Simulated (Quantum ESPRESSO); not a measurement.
**Quadrupole interaction in ScTlS2**

```xyz
8
Lattice="3.7925 0.0000 0.0000 -1.8962 3.2844 0.0000 0.0000 0.0000 14.9494" Properties=species:S:1:pos:R:3 pbc="T T T"
Sc     0.0000     0.0000     7.4747
Sc     0.0000     0.0000     0.0000
Tl     1.8962     1.0948    11.2121
Tl     0.0000     2.1896     3.7374
S      0.0000     2.1896    13.5341
S      1.8962     1.0948     1.4153
S      1.8962     1.0948     6.0594
S      0.0000     2.1896     8.8900
```
The cell comes from the Materials Project (a computed structure). It is ScTlS2 in P6₃/mmc; whether this form has been observed was not checked. Stability against distortions was not tested. The run has no spin polarisation.

Computed: field gradients by a PBE PAW density (pw.x of a modified build of Quantum ESPRESSO, JTH datasets) with the all-electron reconstruction of Petrilli and co-workers, 20 Ha, k-mesh 7×7×2 through Γ.

| site | site symmetry | Vzz (10²¹ V/m²) | η_Q | ∣C_Q∣ (MHz) |
|---|---|---|---|---|
| Sc (atoms 1, 2) | -3m | 0.39 | 0.00 | 2.06 (⁴⁵Sc) |
| Tl (atoms 3, 4) | -6m2 | -6.26 | 0.00 | – |
| S (atoms 5, 6, 7, 8) | 3m | 1.32 | 0.00 | 2.17 (³³S) |

Quadrupole moments taken as inputs (sizes, barn, from the tables of PySCF and pymatgen): ⁴⁵Sc 0.22, ³³S 0.0678.

Convention: |Vzz| is the largest principal value, η_Q = (Vxx − Vyy)/Vzz, |C_Q| = |eQVzz/h|. Cores are frozen. Against all-electron runs on small test molecules, this scheme's |Vzz| missed by −11 % on Sc, −3 % on S. Tl had no test against all-electron runs. Spin–orbit coupling is left out, a limit on Tl.
